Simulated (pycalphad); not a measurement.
An equivalent pycalphad script:

```python
from pycalphad import Database, equilibrium, calculate, variables as v
import numpy as np
db = Database('COST507.tdb')
comps = ['AL', 'MN', 'FE', 'VA']
phases = ['AL11MN4', 'AL12MN', 'AL13FE4', 'AL2FE', 'AL4MN', 'AL5FE2', 'AL5FE4', 'AL6MN', 'AL8MN5_D810', 'BCC_B2', 'CBCC_A12', 'CUB_A13', 'FCC_A1', 'HCP_A3', 'LIQUID']
eq = equilibrium(db, comps, phases, {v.X('MN'): 0.0518, v.X('FE'): 0.0067, v.T: np.arange(1850, 499, -50), v.P: 101325, v.N: 1}, output=['HM', 'SM'])
```

Computed with pycalphad from the COST 507 light-alloy database (1999), at 1 atm. The data set is of 1999 and partly superseded. Phase fractions are per mole of atoms. Kinetics are ignored, which matters at the lower temperatures.

Results at three of the temperatures:

```
T = 1850.00 K, P = 101325 Pa, N = 1 mol of atoms
G = -119748 J/mol, H = 54859 J/mol, S = 94.38 J/(mol K)  (SER reference)
chemical potentials (J/mol): Al -115406, Mn -183992, Fe -233176
phase             fraction      x(Al)      x(Mn)      x(Fe)
LIQUID              1.0000     0.9415     0.0518     0.0067
```

```
T = 1400.00 K, P = 101325 Pa, N = 1 mol of atoms
G = -79229 J/mol, H = 40172 J/mol, S = 85.29 J/(mol K)  (SER reference)
chemical potentials (J/mol): Al -75221, Mn -138784, Fe -182094
phase             fraction      x(Al)      x(Mn)      x(Fe)
LIQUID              1.0000     0.9415     0.0518     0.0067
```

```
T = 600.00 K, P = 101325 Pa, N = 1 mol of atoms
G = -25832 J/mol, H = 534 J/mol, S = 43.94 J/(mol K)  (SER reference)
chemical potentials (J/mol): Al -19990, Mn -115884, Fe -150502
phase             fraction      x(Al)      x(Mn)      x(Fe)
FCC_A1              0.5907     1.0000    4.5e-05   1.21e-08
AL6MN               0.4093     0.8571     0.1265     0.0164
```

Changes of the phase set, refined by bisection:

| T (K) | phases above | phases below |
|---|---|---|
| 1093.1 | liquid | AL4MN + liquid |
| 1008.0 | AL4MN + liquid | AL4MN + AL6MN + liquid |
| 996.0 | AL4MN + AL6MN + liquid | AL6MN + liquid |
| 930.9 | AL6MN + liquid | AL6MN + fcc |

Database names, with the compositions (at.%) that they take in these runs: AL4MN: Al 80 Mn 19 Fe 1; AL6MN: Al 86 Mn 12 Fe 2. FCC_A1 is fcc.
